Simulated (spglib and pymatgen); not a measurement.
# Na(NiO₂)₂: a form to analyse

```yaml
crystal:
  lattice:
    - [5.68777, 0.00000, 0.00000]
    - [0.00000, 4.84728, 0.00000]
    - [-5.42088, 0.00000, 11.07777]
  atoms:
    - { symbol: Na, position: [0.50140, 0.48720, 0.74840] }
    - { symbol: Na, position: [0.50140, 0.51280, 0.24840] }
    - { symbol: Na, position: [0.00110, 0.14140, 0.25180] }
    - { symbol: Na, position: [0.00110, 0.85860, 0.75180] }
    - { symbol: Ni, position: [0.24440, 0.49670, 0.99770] }
    - { symbol: Ni, position: [0.24440, 0.50330, 0.49770] }
    - { symbol: Ni, position: [0.75300, 0.50210, 0.00240] }
    - { symbol: Ni, position: [0.75300, 0.49790, 0.50240] }
    - { symbol: Ni, position: [0.50390, 0.99960, 0.00240] }
    - { symbol: Ni, position: [0.50390, 0.00040, 0.50240] }
    - { symbol: Ni, position: [0.99670, 0.00040, 0.99930] }
    - { symbol: Ni, position: [0.99670, 0.99960, 0.49930] }
    - { symbol: O, position: [0.41700, 0.34260, 0.41380] }
    - { symbol: O, position: [0.41700, 0.65740, 0.91380] }
    - { symbol: O, position: [0.08370, 0.33450, 0.08800] }
    - { symbol: O, position: [0.08370, 0.66550, 0.58800] }
    - { symbol: O, position: [0.88790, 0.31770, 0.40610] }
    - { symbol: O, position: [0.88790, 0.68230, 0.90610] }
    - { symbol: O, position: [0.61390, 0.32790, 0.09500] }
    - { symbol: O, position: [0.61390, 0.67210, 0.59500] }
    - { symbol: O, position: [0.17430, 0.15700, 0.91620] }
    - { symbol: O, position: [0.17430, 0.84300, 0.41620] }
    - { symbol: O, position: [0.83170, 0.16070, 0.58660] }
    - { symbol: O, position: [0.83170, 0.83930, 0.08660] }
    - { symbol: O, position: [0.68180, 0.18580, 0.91040] }
    - { symbol: O, position: [0.68180, 0.81420, 0.41040] }
    - { symbol: O, position: [0.31050, 0.18200, 0.58790] }
    - { symbol: O, position: [0.31050, 0.81800, 0.08790] }
```

### Question
Give it as an XYZ file.

### Answer

```xyz
28
Lattice="5.6878 0.0000 0.0000 0.0000 4.8473 0.0000 -5.4209 0.0000 11.0778" Properties=species:S:1:pos:R:3 pbc="T T T"
Na    -1.2051     2.3616     8.2906
Na     1.5053     2.4857     2.7517
Na    -1.3587     0.6854     2.7894
Na    -4.0692     4.1619     8.3283
Ni    -4.0183     2.4076    11.0523
Ni    -1.3079     2.4396     5.5134
Ni     4.2699     2.4338     0.0266
Ni     1.5594     2.4135     5.5655
Ni     2.8531     4.8453     0.0266
Ni     0.1426     0.0019     5.5655
Ni     0.2519     0.0019    11.0700
Ni     2.9624     4.8453     5.5311
O      0.1286     1.6607     4.5840
O     -2.5818     3.1866    10.1229
O     -0.0010     1.6214     0.9748
O     -2.7114     3.2259     6.5137
O      2.8488     1.5400     4.4987
O      0.1383     3.3073    10.0376
O      2.9767     1.5894     1.0524
O      0.2663     3.2579     6.5913
O     -3.9752     0.7610    10.1495
O     -1.2648     4.0863     4.6106
O      1.5506     0.7790     6.4982
O      4.2611     4.0683     0.9593
O     -1.0572     0.9006    10.0852
O      1.6532     3.9467     4.5463
O     -1.4209     0.8822     6.5126
O      1.2896     3.9651     0.9737
```

Structure: Materials Project mp-1176434, relaxed with DFT. Analysis: spglib and pymatgen, 0.01 Å.
